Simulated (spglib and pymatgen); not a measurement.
BaCuSF: a form to analyse

```cif
data_Ba2Cu2F2S2
_chemical_formula_sum 'Ba2 Cu2 S2 F2'
_space_group_name_H-M_alt 'P4/nmm :1'
_space_group_IT_number 129
_space_group_name_Hall 'P 4ab 2ab -1ab'
_cell_length_a 4.12993
_cell_length_b 4.12993
_cell_length_c 9.10647
_cell_angle_alpha 90.000
_cell_angle_beta 90.000
_cell_angle_gamma 90.000
loop_
_space_group_symop_operation_xyz
  'x, y, z'
  '-y+1/2, x+1/2, z'
  '-x, -y, z'
  'y+1/2, -x+1/2, z'
  'x+1/2, -y+1/2, -z'
  '-y, -x, -z'
  '-x+1/2, y+1/2, -z'
  'y, x, -z'
  '-x+1/2, -y+1/2, -z'
  'y, -x, -z'
  'x+1/2, y+1/2, -z'
  '-y, x, -z'
  '-x, y, z'
  'y+1/2, x+1/2, z'
  'x, -y, z'
  '-y+1/2, -x+1/2, z'
loop_
_atom_site_label
_atom_site_type_symbol
_atom_site_symmetry_multiplicity
_atom_site_Wyckoff_symbol
_atom_site_fract_x
_atom_site_fract_y
_atom_site_fract_z
_atom_site_occupancy
Ba1 Ba 2 c 0.50000 0.00000 0.18010 1
Cu1 Cu 2 b 0.50000 0.50000 0.50000 1
S1 S 2 c 0.00000 0.50000 0.35651 1
F1 F 2 a 0.00000 0.00000 0.00000 1
```

Task: Compute the powder pattern for neutron radiation (λ = 1.5401 Å).

Result: Simulated powder pattern, neutron, λ = 1.5401 Å (kinematic, ideal powder, no thermal factors, coherent scattering alone; the 30 strongest lines at most, above 1 %, up to 2θ = 90°):

| 2θ (°) | I/Imax (%) | hkl |
|---|---|---|
| 9.70 | 3.1 | (001) |
| 19.47 | 25 | (002) |
| 23.63 | 4.2 | (101) |
| 29.16 | 23 | (102) |
| 30.58 | 6.9 | (110) |
| 32.15 | 2.6 | (111) |
| 36.51 | 100 | (112) |
| 39.54 | 7.1 | (004) |
| 43.79 | 55 | (200) |
| 45.44 | 8.9 | (104) |
| 48.34 | 18 | (202) |
| 50.79 | 53 | (114) |
| 53.48 | 15 | (212) |
| 53.62 | 3.3 | (203) |
| 59.77 | 6.6 | (115) |
| 60.46 | 14 | (204) |
| 60.98 | 14 | (006) |
| 63.66 | 30 | (220) |
| 64.94 | 10 | (214) |
| 67.26 | 11 | (222) |
| 69.75 | 5.9 | (116) |
| 71.52 | 5.0 | (302) |
| 72.26 | 3.3 | (310) |
| 75.67 | 63 | (312) |
| 76.72 | 2.6 | (107) |
| 77.59 | 10.0 | (224) |
| 78.05 | 39 | (206) |
| 81.64 | 3.8 | (304) |
| 85.65 | 52 | (314) |
| 87.77 | 8.0 | (322) |

Structure: Materials Project mp-1080650, relaxed with DFT. By spglib and pymatgen, symprec 0.01 Å.
